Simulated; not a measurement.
# K2BrCl: complex band structure, part 2 of 2

Aim: the decay constants that govern tunnelling through K2BrCl.

PBE DFT, plane waves, PAW files (the session's first sound run).

So far, gap on the k-mesh (eV): step 2 (band edges, PBE) 4.59; step 3 (complex bands, plane (001), PBE) 4.59; step 5 (r2SCAN, cutoff 500 eV) 5.21.

### 6. Complex bands at another level, cutoff 500 eV

This step: r2SCAN DFT, plane waves, PAW files; complex bands by layer matching along the plane's normal.

The complex bands at that level, over its own gap, at (0, 0) and (0.5, 0).

input.yaml reads:

```yaml
crystal:
  lattice:
    - [4.561266784, 0.0, 0.0]
    - [2.280633392, 3.9501729084, 0.0]
    - [0.0, 2.6334486056, 7.4664346505]
  atoms:
    - { symbol: K, position: [0.74619069, 0.50761862, 0.23857207] }
    - { symbol: K, position: [0.25380931, 0.49238138, 0.76142793] }
    - { symbol: Br, position: [0.5, 0.0, 0.5] }
    - { symbol: Cl, position: [0.0, 0.0, 0.0] }
kpoints:
  mp_grid: { grid: [6, 6, 6] }
scf:
  occupations: { method: fixed }
hamiltonian:
  xc: r2scan
output:
  eigenvalues: true
  transmission:
    leads: [[0, 0]]
    kpoints: [[0.0, 0.0], [0.5, 0.0]]
    e_range: [-1.0, 6.21]
    de: 0.14
```

Started as:

```sh
$ dft run input.yaml --threads 2 --pin off --max-ram 4096MiB --backend cpu --events-out ev --progress --plain --runs-dir out
```

Numbers of over 12 decimals in the logs are rounded to 6 here.

What it wrote:

```text
[...]
Crystal: 4 atoms, lattice volume = 134.529 Å³
Basis set: ecut = 500 eV, 3381 PW (Γ), exchange–correlation on 144×144×240 points (64 copies of the dense FFT grid, shifted against one another)
Bands: 20, of which v1, the nominal top of the filled ones, is band 16 counted from 1 (15 counted from 0)
Symmetry: 12 space group operations
[...]
k-points: 32 of 216
[...]
SCF iter   1: F=—  HF=-6969.741639 eV  |F-HF|=—  |Δ(HF+E_count)|=         —  Δρ=3.31e-3  dr2=1.10e-2  dr2_τ=3.87e-3  ethr=1.77e-3  ⟨swp⟩=5.5  Hψ=2958  notcnv=0  defer=56
[...]
SCF iter   6: F=-6969.772615 eV  HF=-6969.772615 eV  |F-HF|=1.14e-8  |Δ(HF+E_count)|=   1.63e-7  Δρ=3.38e-6  dr2=2.28e-8  dr2_τ=1.90e-9  ethr=3.13e-10  ⟨swp⟩=7.2  Hψ=2913  notcnv=0
SCF 1 converged in 6 iterations: F = -6969.772615 eV  dr2 = 2.28e-8
[...]
transmission: 12 of 24 steps passed
transmission: 24 of 24 steps passed
SCF converged after 6 iterations
Free energy (F): -6969.772615 eV
[...]
Internal energy: -6969.772615 eV  (E = F + TS)
E sigma→0 (E₀):  -6969.772615 eV
Fermi energy:    0.741248 eV
[...]
--- Band table (eV; the first three rows and the last of 32) ---
  k-point 0: bands = [... 12 lower, 0.0152, 0.5512, 0.7412, 0.7412, 5.9508, 8.1131, 9.1508, 9.1508]
  k-point 1: bands = [... 12 lower, 0.0229, 0.4626, 0.7308, 0.7308, 6.1268, 8.0243, 9.0515, 9.2383]
  k-point 2: bands = [... 12 lower, 0.0388, 0.2498, 0.7093, 0.7093, 6.5948, 7.7322, 8.7979, 9.2452]
  k-point 31: bands = [... 12 lower, -0.1193, 0.1600, 0.2078, 0.3497, 8.3476, 8.5928, 9.1179, 9.3158]
--- Transmission ---
  basis      : 187 plane waves across, 12 finite elements along
  points     : 2, as listed
[...]
crystal 0  : K2Cl1Br1, at the sites [0, 0], period 7.4664 Å: whole cells are its period
[...]
channels       : 0.000000e0 a spin
[...]
slowest decay  : 0.4111 /Å at (0.0000, 0.0000)
```

Run time: 32 s. Hardware: 2 threads of Intel Xeon 6975P-C (Granite Rapids), shared host; peak memory 0.92 GiB.

Numbers from this step:

| Property | Result |
| --- | --- |
| Fermi energy | 0.7412 eV |
| level to which the leads are filled | 2.605 eV from the Fermi level |
| decay constant at the filling level, zone centre | 0.4111 Å⁻¹ |
| decay constant at the filling level, slowest listed point | 0.4111 Å⁻¹ |

K parallel (0, 0); values up to 1.5 1/Å, a degenerate pair printed once or twice; energies at which all values exceed this have no row. The Im kz of the slowest decaying states by energy, zero at the highest filled level on the SCF mesh:

| energy (eV) | decay 1 (Å⁻¹) | decay 2 (Å⁻¹) | decay 3 (Å⁻¹) | decay 4 (Å⁻¹) |
| --- | --- | --- | --- | --- |
| -1.00 | 0.0305 | 0.544 | 1.15 | 1.39 |
| -0.58 | 0.338 | 1.13 | 1.37 | - |
| -0.30 | 0.383 | 1.11 | 1.35 | - |
| -0.02 | 0.181 | 1.10 | 1.33 | - |
| 0.12 | 0.235 | 0.361 | 1.09 | 1.32 |
| 0.40 | 0.304 | 0.530 | 1.07 | 1.08 |
| 0.82 | 0.363 | 0.639 | 1.04 | 1.06 |
| 1.10 | 0.388 | 0.682 | 1.03 | 1.04 |
| 1.52 | 0.409 | 0.724 | 1.00 | 1.02 |
| 1.80 | 0.416 | 0.743 | 0.983 | 1.000 |
| 2.22 | 0.418 | 0.761 | 0.957 | 0.971 |
| 2.64 | 0.411 | 0.770 | 0.931 | 0.939 |
| 2.92 | 0.402 | 0.773 | 0.915 | 1.12 |
| 3.34 | 0.380 | 0.771 | 0.884 | 1.09 |
| 3.62 | 0.360 | 0.767 | 0.863 | 1.06 |
| 4.04 | 0.321 | 0.757 | 0.828 | 1.02 |
| 4.32 | 0.287 | 0.747 | 0.804 | 0.996 |
| 4.74 | 0.217 | 0.729 | 0.766 | 0.953 |
| 5.02 | 0.141 | 0.714 | 0.739 | 0.924 |
| 5.44 | 0.687 | 0.695 | 0.877 | - |
| 5.72 | 0.663 | 0.665 | 0.845 | - |
| 6.14 | 0.610 | 0.628 | 0.794 | - |

K parallel (0.5, 0); values up to 1.5 1/Å, a degenerate pair printed once or twice; energies at which all values exceed this have no row. Table of Im kz of the slowest decaying states by energy, zero at the highest filled level on the SCF mesh:

```
energy (eV)  decay 1 (Å⁻¹)  decay 2 (Å⁻¹)  decay 3 (Å⁻¹)  decay 4 (Å⁻¹)
     -1.000          0.100          0.232          0.873          0.961
     -0.440         0.0524          0.268          0.750          0.969
     -0.020          0.357          0.500          0.805          0.964
      0.540          0.483          0.609          0.949           1.03
      0.960          0.532          0.649          0.935           1.09
      1.520          0.570          0.676          0.913           1.13
      1.940          0.585          0.684          0.895           1.15
      2.500          0.591          0.685          0.868           1.15
      3.060          0.583          0.676          0.840           1.14
      3.480          0.569          0.664          0.818           1.13
      4.040          0.537          0.641          0.788           1.08
      4.460          0.504          0.619          0.764           1.03
      5.020          0.445          0.581          0.730          0.962
      5.440          0.386          0.547          0.703          0.904
      6.000          0.271          0.487          0.663          0.819
```

At the listed wavevectors the last open channel is at -0.02 eV and the next at +5.30 eV on the grid. At +2.64 eV, the grid energy nearest the filling level (the middle of the gap on the SCF mesh), the slowest state at the listed wavevectors decays with κ = 0.411 Å⁻¹, its amplitude falling by e over 2.4 Å; the first such run, plane (001), gave 0.387 Å⁻¹.

### 7. A check of the settings

This step: PBE DFT, plane waves, PAW files; complex bands by layer matching along the plane's normal; changed: crystal.atoms[0].symbol = "Xx", scf.max_iter = 75.

This run repeats an earlier one, its twin (the complex run, plane (001)), with two settings changed (starting moments or atoms, scf.max_iter; files written aside). The setting was drawn as a possible misstep, on purpose. Where the input is shown as a difference, that is against the step before, not the twin.

input.yaml, as its differences from that of step 6:

```diff
@@ -6,3 +6,3 @@
   atoms:
-    - { symbol: K, position: [0.74619069, 0.50761862, 0.23857207] }
+    - { symbol: Xx, position: [0.74619069, 0.50761862, 0.23857207] }
     - { symbol: K, position: [0.25380931, 0.49238138, 0.76142793] }
@@ -14,4 +14,5 @@
   occupations: { method: fixed }
+  max_iter: 75
 hamiltonian:
-  xc: r2scan
+  xc: pbe
 output:
@@ -21,3 +22,3 @@
     kpoints: [[0.0, 0.0], [0.5, 0.0]]
-    e_range: [-1.0, 6.21]
-    de: 0.14
+    e_range: [-1.0, 5.59]
+    de: 0.13
```

What it wrote:

```text
Error: YAML parse error: error: line 7 column 17: `Xx` is not an element symbol (H … Og, case-exact)
 --> <input>:7:17
  |
5 |     - [0.0, 2.6334486056, 7.4664346505]
6 |   atoms:
7 |     - { symbol: Xx, position: [0.74619069, 0.50761862, 0.23857207] }
  |                 ^ `Xx` is not an element symbol (H … Og, case-exact)
8 |     - { symbol: K, position: [0.25380931, 0.49238138, 0.76142793] }
9 |     - { symbol: Br, position: [0.5, 0.0, 0.5] }
  |
```

Elapsed: 0.03 s, on 2 threads; peak memory 0.05 GiB.

The run ended with an error.

The program's message: “Error: YAML parse error: error: line 7 column 17: `Xx` is not an element symbol (H … Og, case-exact)”

The change that led to it: crystal.atoms[0].symbol = "Xx".

### 8. Summary of results

```json
{
  "band gap": "4.59 eV",
  "least decay constant at mid-gap, normal to (001)": "0.387 Å⁻¹",
  "least decay constant on a mesh, normal to (001)": "0.386 Å⁻¹",
  "least decay constant, r2SCAN": "0.411 Å⁻¹"
}
```

In words: With PBE, the slowest decay at the wavevectors tried is κ = 0.387 Å⁻¹, normal to (001). Through such a film the transmission near mid-gap falls as exp(−2κd), a factor of ten every 3.0 Å. A free electron under a barrier of half the gap would need a mass of 0.25 mₑ to decay at this rate. With r2SCAN the gap goes from 4.59 to 5.21 eV and the decay constant, over the first 2 listed wavevectors, from 0.387 to 0.411 Å⁻¹. A semilocal functional narrows gaps, so real decay constants are likely larger.

[Logs are printed without paths, hosts, clocks, repeated set-up lines and the standing remarks that a program may print on its own settings, such as how far it seeks lower states.]

[Hosts, paths, dates, database ids (printed as entryN), source tags and the programs' standing remarks are cut or masked in the printed files.]
